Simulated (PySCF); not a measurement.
Gas-phase reaction: SnCl₂ + 2 HCl → SnH₂ + 2 Cl₂

Computed with PySCF and rigid-rotor harmonic-oscillator thermochemistry at 1 bar. † marks an energy on the PBE0/def2-TZVP geometry and frequencies; other levels use their own. MP2 freezes the core. All species are closed-shell singlets. Sn: scalar-relativistic def2 core potential, no spin-orbit coupling. SnH₂: computed as isolated molecules; such fragments, hydroxides, amides, oligomers or adducts are transient or little studied in the gas. MP2 isn't extrapolated to the basis-set limit; its ΔH°(298 K) is 681.0 kJ in def2-SVP and 670.5 kJ in def2-TZVPP. The harmonic model lacks anharmonicity and excited electronic states, which grow with temperature; levels with a mode under 35 cm⁻¹ are left out. Soft modes under 120 cm⁻¹ make the harmonic entropy rough for SnCl₂.

```
level               ΔE electronic, kJ  ΔH°(298 K), kJ  ΔS°(298 K), J/K  ΔG°(800 K), kJ
------------------  -----------------  --------------  ---------------  --------------
M06-2X/def2-TZVP†                 649             638               -4             643
MP2/def2-SVP†                     692             681               -4             686
PBE0/def2-QZVP†                   637             626               -4             631
PBE0/def2-TZVP                    633             622               -4             627
LDA/def2-TZVP†                    620             609               -4             614
ωB97M-V/def2-TZVP†                631             621               -4             625
```
ΔH° is lowest at LDA/def2-TZVP† and highest at MP2/def2-SVP†. No reference value is set beside these.
